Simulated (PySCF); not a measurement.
Zr(OH)4 (H₄O₄Zr), SMILES [OH][Zr]([OH])([OH])[OH], multiplicity 1. Geometry: PBE-D3(BJ)/def2-SVP. The multiplicity is an assumed one; no other spin state was optimised. The isomer is the one that the SMILES or the coordinates give; other isomers of the formula were not compared. The def2 effective core potentials stand for the cores of Zr; spin–orbit coupling is left out. Other conformers were not sampled.

Calculation: PBE-D3(BJ)/def2-SVP in PySCF 2.14.0.

Harmonic wavenumbers (cm⁻¹): 108, 108, 108, 163, 163, 163, 168, 168, 218, 218, 254, 254, 254, 696, 699, 699, 699, 3892, 3892, 3892, 3897. Rotational constants (GHz): 2.761, 2.761, 2.761; symmetry number 12.

Task: Work out the zero-point energy and the ideal-gas rigid-rotor harmonic-oscillator thermochemistry at 298.15 K and 1 atm.

Result: ZPE = ½ Σ hcν = ½ × 20717 cm⁻¹ = 29.62 kcal/mol. H − E(el) = 37.14 kcal/mol. Entropy in cal/(mol K): translation 41.11, rotation 22.19, vibration 32.65, total 95.94. G − E(el) = 8.53 kcal/mol. Cp = 35.43 cal/(mol K). Modes under 150 cm⁻¹ make the vibrational entropy uncertain.
